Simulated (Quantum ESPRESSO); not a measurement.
Rb₂LiInF₆, space group Fm-3m (No. 225):

```xyz
10
Lattice="0.0000 4.2846 4.2846 4.2846 0.0000 4.2846 4.2846 4.2846 0.0000" Properties=species:S:1:pos:R:3 pbc="T T T"
Rb     2.1423     2.1423     2.1423
Rb     6.4268     6.4268     6.4268
Li     4.2846     4.2845     4.2846
In     0.0000     0.0000     0.0000
F      4.2846     4.2845     2.1179
F      4.2846     4.2845     6.4512
F      2.1179     4.2845     4.2845
F      6.4512     4.2845     4.2845
F      4.2846     2.1179     4.2845
F      4.2846     6.4512     4.2846
```
The geometry is a computed Materials Project entry, not a measured one. It is Rb2LiInF6 in Fm-3m; whether this form has been observed was not checked. Stability against distortions was not tested.

| site | Wyckoff letter | site symmetry |
|---|---|---|
| Rb | c | -43m |
| Li | b | m-3m |
| In | a | m-3m |
| F | e | 4mm |

Cores are frozen. Against all-electron runs on small test molecules, this scheme's |Vzz| missed by −6 to +4 % (−29 % in KF) on F.

**Question.** Where does symmetry force the field gradient to vanish or to be axial, and what does PBE PAW (JTH datasets; density from pw.x of a modified build of Quantum ESPRESSO, gradients reconstructed from it by a script) give?

**Answer.** 
```tsv
site	by symmetry	Vzz (a.u.)	η_Q
Rb	vanishes (cubic site)	0	–
Li	vanishes (cubic site)	0	–
In	vanishes (cubic site)	0	–
F	axial, η = 0 (an axis of order 3 or more)	0.934	0.00
```
